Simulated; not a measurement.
# SrTl2P4O12 (I-4):Sr_Tl, thermodynamic levels from a 76-atom cell

Charge states of Sr_Tl in SrTl2P4O12 (I-4), set against the band edges. Model: a cell of 76 host atoms with 1 Tl taken out and 1 Sr put in.

Method: place-levels on PBEsol runs: charge-transition levels and formation energies with image-charge correction and potential alignment at the atomic sites; PAW set soft_1.

### 1. Set-up

The cell holds 76 atoms: 5 Sr, 7 Tl, 16 P and 48 O. Its edges and angles: a = 12.694 Å, b = 12.694 Å, c = 10.730 Å, α = 65.0°, β = 65.0°, γ = 50.0°. It derives from SrTl2P4O12 (space group I-4). Nearest the centre at fractional (0.709, 0.209, 0.791): Sr7 at 0.00 Å, O47 at 2.85 Å, O51 at 2.85 Å, O68 at 2.96 Å, O64 at 2.96 Å, O72 at 3.03 Å, O74 at 3.03 Å, O44 at 3.08 Å.

Known beforehand: the electronic dielectric constant, (2.99, 2.99, 3.11), and the static one, (12.43, 12.43, 9.85), computed on the host (DFPT, PBEsol).

The cell's shortest repeat is 10.7 Å.

### 2. Charge states

A transition level is the Fermi level at which two charge states cost the same, so each charge needs its own total energy, at its own relaxed structure.

Each atom starts 0.05 Å or so off its site in a random direction: a symmetric start keeps its symmetry, and would miss off-centre moves and Jahn–Teller distortions. Forces are taken at one point at (¼, ¼, ¼). The cell holds 1 electron fewer than the neutral one, with a uniform background that keeps it neutral on the whole.

The sampling was tested on the host first: at the k-points planned (1x1x1 shifted 0.25 0.25 0.25) its energy lies 0.000 eV an atom from the dense-mesh value, under the bound of 0.02 eV set for this test; that bounds the host's error, not the defect's.

One state's input; the others differ in charge, spin, start and seed, and in occupations where the table says so.

File qp1.relax/input.yaml:

```yaml
crystal:
  lattice:
    - [0.0, 7.5869932, 10.17713405]
    - [7.5869932, 0.0, 10.17713405]
    - [7.5869932, 7.5869932, 0.0]
  atoms:
    - { symbol: Sr, position: [0.0, 0.0, 0.0] }
    - { symbol: Sr, position: [0.25, 0.25, 0.25] }
    - { symbol: Sr, position: [0.5, 0.5, 0.5] }
[... 3 atom lines left out ...]
    - { symbol: Tl, position: [0.70897698, 0.20897698, 0.79102302] }
[... 3 atom lines left out ...]
    - { symbol: Tl, position: [0.54102302, 0.04102302, 0.95897698] }
[... 3 atom lines left out ...]
    - { symbol: P, position: [0.63834995, 0.0804403, 0.20473856] }
    - { symbol: P, position: [0.88834995, 0.3304403, 0.45473856] }
[... 2 atom lines left out ...]
    - { symbol: P, position: [0.5804403, 0.13834995, 0.57647119] }
    - { symbol: P, position: [0.8304403, 0.38834995, 0.82647119] }
[... 3 atom lines left out ...]
    - { symbol: P, position: [0.95473856, 0.82647119, 0.8304403] }
[... 1 atom line left out ...]
    - { symbol: P, position: [0.32647119, 0.45473856, 0.88834995] }
[... 12 atom lines left out ...]
    - { symbol: O, position: [0.72035569, 0.46165498, 0.72905658] }
[... 4 atom lines left out ...]
    - { symbol: O, position: [0.96165498, 0.22035569, 0.58893276] }
[... 2 atom lines left out ...]
    - { symbol: O, position: [0.7462337, 0.05047543, 0.07020939] }
[... 3 atom lines left out ...]
    - { symbol: O, position: [0.55047543, 0.2462337, 0.63308148] }
[... 4 atom lines left out ...]
    - { symbol: O, position: [0.82020939, 0.88308148, 0.80047543] }
[... 1 atom line left out ...]
    - { symbol: O, position: [0.38308148, 0.32020939, 0.9962337] }
[... 5 atom lines left out ...]
    - { symbol: O, position: [0.76287481, 0.32848411, 0.48483721] }
[... 3 atom lines left out ...]
    - { symbol: O, position: [0.82848411, 0.26287481, 0.92380386] }
[... 3 atom lines left out ...]
    - { symbol: O, position: [0.98483721, 0.92380386, 0.82848411] }
[... 1 atom line left out ...]
    - { symbol: O, position: [0.42380386, 0.48483721, 0.76287481] }
[... 1 atom line left out ...]
    - { symbol: O, position: [0.92380386, 0.98483721, 0.26287481] }
  supercell: [1, 1, 1]
  defects: [{ substitution: { at: 6, symbol: Sr } }]
total_charge: 1
basis:
  ecutwfc: 420
  xc_grid: 2
hamiltonian:
  xc: pbesol
  pseudopotentials: { kind: paw, paw: { folder: soft_1 }, xc_functional: pbe }
kpoints:
  mp_grid: { grid: [1, 1, 1], shift: [0.25, 0.25, 0.25] }
scf:
  occupations: { method: fixed }
  max_iter: 80
output:
  forces: true
  charged_corrections: { epsilon: [2.99, 2.99, 3.11], static_epsilon: [12.43, 12.43, 9.85] }
relax:
  f_tol: 0.02
  max_steps: 80
  random_displacement: { amplitude: 0.05, seed: 2591 }
checkpoint:
  write: "../qp1.relax.run"
  compress: false
  write_wavefunctions: true
  write_every: 100000
```

Launch:

```
> dft run input.yaml --threads 4 --pin off --max-ram 7536MiB --backend cpu --events-out ev --progress --plain --runs-dir out
```

Defect states can disperse in a cell of this size, so the energy is taken again at a 2×2×2 shifted mesh, on the relaxed structure.

The run of this state that the levels use, under PBEsol:

File qp1.point/input.yaml:

```yaml
crystal:
  checkpoint: "../qp1.relax.run"
  host: checkpoint
total_charge: 1
basis:
  ecutwfc: 420
  xc_grid: 2
hamiltonian:
  xc: pbesol
  pseudopotentials: { kind: paw, paw: { folder: soft_1 }, xc_functional: pbe }
kpoints:
  mp_grid: { grid: [2, 2, 2], shift: [0.5, 0.5, 0.5] }
scf:
  occupations: { method: fermi_dirac, width: 0.01 }
  max_iter: 80
output:
  forces: true
  eigenvalues: true
  charged_corrections:
    epsilon: [2.99, 2.99, 3.11]
    static_epsilon: [12.43, 12.43, 9.85]
    defect_position: [0.708977, 0.208977, 0.791023]
  eigenstates: { localisation: true }
  populations: true
  band_densities: [{ bands: [v1, v1] }, { bands: [c1, c1] }]
  write_density: true
  write_potential: true
  volumetric_format: npy
  elf: true
checkpoint:
  read: "../qp1.relax.run"
  write: "../qp1.point.run"
  compress: false
  write_wavefunctions: false
  write_every: 100000
```

Relaxations under PBEsol at one point at (¼, ¼, ¼); times on 4 threads of Arm Neoverse V1, shared host:

```csv
charge,moment (μB),occupations,outcome,steps,largest displacement against the far atoms (Å),time
0,1,fixed,converged,12,0.32,7.9 min
+1,0,fixed,converged,10,0.29,3.5 min
```

Single points under PBEsol at a 2×2×2 shifted mesh; times on 4 threads of Arm Neoverse V1, shared host:

```csv
charge,moment (μB),occupations,outcome,time
0,1,fermi-dirac,converged,6.1 min
+1,0,fermi-dirac,converged,2.5 min
```

Distances (Å) from Sr7 to the nearest atoms after relaxation with PBEsol:

```csv
charge,moment (μB),1.,2.,3.,4.,5.,6.
0,1,O 2.65,O 2.65,O 2.68,O 2.68,O 2.73,O 2.74
+1,0,O 2.66,O 2.66,O 2.66,O 2.66,O 2.80,O 2.81
```

### 3. place-levels, PBEsol

A charged cell interacts with its images and the background, and its potential has another zero than the host's. place-levels removes the first by a point-charge model, screened by the static dielectric constant since the ions have relaxed around the charge, and the second by comparing potentials at atoms far from the defect.

The host is a run of the defect-free crystal in the same cutoffs, grids and k-points, so that basis and sampling errors cancel in part in the differences. Its band edges come from a run of the primitive cell that searches the zone for them. Chemical potentials are energies per atom of Tl (hcp) and Sr (fcc), run with the same functional and cutoff.

File levels.point.yaml:

```yaml
host:
  run: host.point.run
  levels_from: { run: edges.point.run }
states: [q0_M1.point.run, qp1.point.run]
geometry_from:
  q0_M1.point.run: q0_M1.relax.run
  qp1.point.run: qp1.relax.run
  host.point.run: host.relax.run
chemical_potentials:
  Tl:
    energy: -11297.672379
    dataset: "<sha256 of the dataset>"
  Sr:
    energy: -3492.234176
    dataset: "<sha256 of the dataset>"
epsilon: [2.99, 2.99, 3.11]
static_epsilon: [12.43, 12.43, 9.85]
vertical:
  - { from: qp1.point.run, to: qp1.point_neutral.run }
```

Launch:

```
> dft place-levels levels.point.yaml -- --threads 4 --pin off --max-ram 7536MiB
```

Numbers of over 12 decimals in the logs are rounded to 6 here.

The log of the run:

```text
[... repeated set-up lines and file paths are left out, and long positions are rounded to six places ...]
(+1/0) 4.229 eV above the valence edge, 0.125 eV under the conduction edge
formation energy of charge +1: -6.234 eV with the Fermi level at the valence edge
formation energy of charge 0: -2.005 eV with the Fermi level at the valence edge
vertical +1 to 0: no energy, since no alignment is typed
  the change from vertical[0].from (qp1.point.run) to vertical[0].to (qp1.point_neutral.run): by its potential at epsilon [2.99, 2.99, 3.11] it stands at 0.251 0.750 0.540, with an rms radius of about 5.3 Å (2.9 2.9 3.4 Å across the planes of the cell's [...]
  edges by pbesol of host.levels_from (edges.point.run), its mesh sampled to repeats of 36.97 Å (the valence edge +0.057 eV and the conduction edge -0.044 eV from those of the host's own run), gap 4.354 eV; the host is sampled to repeats of 21.46 Å
  the defect's cells are sampled to repeats of 21.46 Å, like sampling
  charge +1: -135362.7208 eV with its correction of +0.173 eV, at epsilon [12.43, 12.43, 9.85], aligned at sites: +0.0034 eV, mean over 40 atomic sites at or beyond 5.36 Å from the defect at [0.7090, 0.2090, 0.7910], with +0.005316 for the charge's moments [...]
  charge 0: +0.000 eV for its dipole among its images, +0.000 omitted
  of states[1] (qp1.point.run): it parts from the run at its places by a charge that spreads by about 3.4 Å along one vector (1.6 Å or more is wide), by its potential at epsilon [2.99, 2.99, 3.11], taken for that of held ions (one typed too small widens it), [...]
  of vertical[0].from (qp1.point.run): it parts from the run at its places by a charge that spreads by about 3.4 Å along one vector (1.6 Å or more is wide), by its potential at epsilon [2.99, 2.99, 3.11], taken for that of held ions (one typed too small [...]
  vertical[0].to (qp1.point_neutral.run): levels filled in part (TS 0.002 eV): its energy is of no whole electron's
  of vertical[0].to (qp1.point_neutral.run): its moments are held at its close (magnetization.spin_locking), by a field of 0.009 eV a Bohr magneton, and its energy and levels are of the state that this holds: a run that lets them go can end lower
```

Wall time 0.29 s (4 threads of Arm Neoverse V1, shared host).

Under PBEsol the gap is 4.35 eV, (+1/0) 4.23 eV.

Levels between the charges placed, in eV above the valence top:

```csv
,gap (eV),(+1/0)
PBEsol,4.35,4.23
```

Corrections by state:

```csv
charge,moment (μB),image terms and alignment (eV),band filling (eV),ε used,"over the lowest of its charge, as the program ranks them, band filling apart (eV)"
+1,0.0,0.173,-,"principal values (9.85, 12.43, 12.43)",0.000
0,1.0,0.000,-,-,0.000
```

The charged structures listed were also run neutral, and place-levels reads from each pair, by the potential or the spins, how wide the charge is by which they differ; that can be the carrier of either run.

```csv
charge,rms radius (Å),spread where it is widest against the cell (Å),wide from (Å),reading
+1,5.3,3.44,1.64,wide
```

The neutral runs of these pairs need not share the spin of the lowest neutral state, and very wide values only mean spread over the cell.

From the program's caveats on the states, each cut to its opening words:

- charge +1: it parts from the run at its places by a charge that spreads by about 3.4 Å along one vector (1.6 Å or more is wide), by its potential at epsilon [2.99, 2.99, [...]

Chemical potentials of the elements' reference phases, run alike. Formation energy by charge state (elemental references; gap 4.35 eV):

```csv
charge,at valence top (eV),at conduction bottom (eV),correction included (eV)
+1,-6.23,-1.88,0.17
0,-2.01,-2.01,0.00
```

```csv
Fermi level (eV),lowest formation energy (eV)
0.00,-6.23
0.40,-5.84
0.79,-5.44
1.19,-5.05
1.58,-4.65
1.98,-4.26
2.38,-3.86
2.77,-3.46
3.17,-3.07
3.56,-2.67
3.96,-2.28
4.35,-2.01
```

### 4. The same at the relaxations' own k-points

The relaxations' own energies give the levels at their sampling, for comparison.

File levels.relax_mesh.yaml:

```yaml
host:
  run: host.relax.run
  levels_from: { run: edges.relax.run }
states: [q0_M1.relax.run, qp1.relax.run]
chemical_potentials:
  Tl:
    energy: -11297.672379
    dataset: "<sha256 of the dataset>"
  Sr:
    energy: -3492.234176
    dataset: "<sha256 of the dataset>"
```

Launch:

```
> dft place-levels levels.relax_mesh.yaml -- --threads 4 --pin off --max-ram 7536MiB
```

The log of the run:

```text
(+1/0) 4.161 eV above the valence edge, 0.193 eV under the conduction edge
formation energy of charge +1: -6.237 eV with the Fermi level at the valence edge
formation energy of charge 0: -2.076 eV with the Fermi level at the valence edge
  edges by pbesol of host.levels_from (edges.relax.run), its mesh sampled to repeats of 36.97 Å (the valence edge +0.057 eV and the conduction edge -0.045 eV from those of the host's own run), gap 4.354 eV; the host is sampled to repeats of 10.73 Å
[... the lines on each state left out ...]
```

It took 0.14 s on 4 threads.

Levels between neighbouring charges, in eV above the valence top:

```csv
,gap (eV),(+1/0)
"one point at (¼, ¼, ¼)",4.35,4.16
a 2×2×2 shifted mesh,4.35,4.23
```

Going from one point at (¼, ¼, ¼) to a 2×2×2 shifted mesh moves the levels that carry no band-filling term by up to 0.07 eV and formation energies against the elements by up to 0.07 eV.

### 5. Levels against the band edges, r2SCAN

r2SCAN on the same structure is run to see how far the result rests on the functional, though not on the errors that semilocal functionals share; the sampling changes too, to one point at (¼, ¼, ¼), so differences hold both changes.

File qp1.r2scan/input.yaml:

```yaml
crystal:
  checkpoint: "../qp1.relax.run"
  host: checkpoint
total_charge: 1
basis:
  ecutwfc: 500
  xc_grid: 2
hamiltonian:
  xc: r2scan
  pseudopotentials: { kind: paw, paw: { folder: soft_1 } }
kpoints:
  mp_grid: { grid: [1, 1, 1], shift: [0.25, 0.25, 0.25] }
scf:
  occupations: { method: fermi_dirac, width: 0.01 }
  max_iter: 80
output:
  forces: true
  eigenvalues: true
  charged_corrections:
    epsilon: [2.99, 2.99, 3.11]
    static_epsilon: [12.43, 12.43, 9.85]
    defect_position: [0.708977, 0.208977, 0.791023]
  eigenstates: { localisation: true }
  populations: true
  band_densities: [{ bands: [v1, v1] }, { bands: [c1, c1] }]
  write_density: true
  write_potential: true
  volumetric_format: npy
checkpoint:
  write: "../qp1.r2scan.run"
  compress: false
  write_wavefunctions: false
  write_every: 100000
```

It took 77 s on 4 threads; peak memory 3.1 GiB; 5 min of CPU time.

File levels.r2scan.yaml:

```yaml
host:
  run: host.r2scan.run
  levels_from: { run: edges.r2scan.run }
states: [q0_M1.r2scan.run, qp1.r2scan.run]
geometry_from:
  q0_M1.r2scan.run: q0_M1.relax.run
  qp1.r2scan.run: qp1.relax.run
  host.r2scan.run: host.relax.run
chemical_potentials:
  Tl:
    energy: -11460.43654
    dataset: "<sha256 of the dataset>"
  Sr:
    energy: -3555.131429
    dataset: "<sha256 of the dataset>"
```

Launch:

```
> dft place-levels levels.r2scan.yaml -- --threads 4 --pin off --max-ram 7536MiB
```

The log of the run:

```text
(+1/0) 4.595 eV above the valence edge, 0.296 eV under the conduction edge
formation energy of charge +1: -6.577 eV with the Fermi level at the valence edge
formation energy of charge 0: -1.982 eV with the Fermi level at the valence edge
  edges by r2scan of host.levels_from (edges.r2scan.run), its mesh sampled to repeats of 36.97 Å (the valence edge +0.056 eV and the conduction edge -0.044 eV from those of the host's own run), gap 4.892 eV; the host is sampled to repeats of 10.73 Å
[... the lines on each state left out ...]
```

Wall time 0.21 s (4 threads).

Under r2SCAN the gap is 4.89 eV, (+1/0) 4.60 eV.

### 6. Another choice

In this try the input is made faulty on purpose, to show what that does.

A choice is tested by changing it alone.

levels.try0.yaml is levels.point.yaml with these lines changed:

```diff
-static_epsilon: [12.43, 12.43, 9.85]
+static_epsilon: [2.99, 2.99, 3.11]
```

Launch:

```
> dft place-levels levels.try0.yaml -- --threads 4 --pin off --max-ram 7536MiB
```

The log of the run:

```text
(+1/0) 3.909 eV above the valence edge, 0.445 eV under the conduction edge
formation energy of charge +1: -5.914 eV with the Fermi level at the valence edge
formation energy of charge 0: -2.005 eV with the Fermi level at the valence edge
vertical +1 to 0: no energy, since no alignment is typed
[...]
[... the lines on each state left out ...]
```

Elapsed: 0.28 s, on 4 threads of Arm Neoverse V1, shared host.

The change: the electronic dielectric constant for relaxed ions.

Levels in eV above the valence top; the changed ones are not the defect's:

```csv
,gap (eV),(+1/0)
changed,4.35,3.91
as set up,4.35,4.23
```

The largest shift is 0.32 eV.

### 7. Side by side

Levels between neighbouring charges, in eV above each run's own valence top:

```csv
,gap (eV),(+1/0),CPU time a state at this stage (restarts are quicker than cold starts)
"PBEsol, 2×2×2 shifted mesh",4.35,4.23,17 min
"r2SCAN on PBEsol structures, (¼, ¼, ¼)",4.89,4.60,10 min
```

### 8. What came out

```json
{"gap of the host": "4.35 eV (PBEsol)", "level (plus 1/0)": "4.23 eV above the valence top", "lowest of the charges placed, just above the valence top (0.02 eV)": "+1", "lowest of the charges placed, just below the conduction bottom (0.02 eV)": "0", "lowest formation energy at mid-gap of the charges run, elemental references": "-4.06 eV"}
```

What this shows: Of the charges placed (0 and +1), the lowest changes at 4.23 eV (+1/0) above the valence top, in a gap of 4.35 eV. (+1/0) lies nearer to a band edge than the share of the finite-size correction in it (0.17 eV), and that correction holds for a localised charge alone. (+1/0) lies 0.13 eV from a band edge, less than the doubt on such levels. Charges above +1 and below 0 were not placed, so these runs say nothing of levels that involve them. States placed: +1 at 0 μB; 0 at 1 μB. Other spin states or structures, where not listed, weren't placed. The lowest formation energy (elemental references) is negative across the gap, so the defect would form by itself: these chemical potentials lie beyond what competing compounds allow, or the host is unstable against it. Going from one point at (¼, ¼, ¼) to a 2×2×2 shifted mesh moves the levels that carry no band-filling term by up to 0.07 eV and formation energies against the elements by up to 0.07 eV. Keep in mind: PBEsol makes the gap too small and tends to spread out bound carriers; where a gas molecule sets a chemical potential or the host's formation energy, its binding is uncorrected; spin–orbit coupling, which can matter with heavy atoms, is left out.

[Logs are printed without paths, hosts, clocks, repeated set-up lines and the standing remarks that a program may print on its own settings, such as how far it seeks lower states.]

[Hosts, paths, dates, database ids (printed as entryN), source tags and the programs' standing remarks are cut or masked in the printed files.]

[Where a table of states has a column of steps, it counts the stored structures, which are thinned; the runs took as many ionic steps or more.]

[A defect's name tells the site on which it was built; relaxed atoms can leave that site.]

[For some hosts the program warned that the k-mesh of the response run may be too coarse for force constants and the static dielectric constant; such warnings are not shown here.]
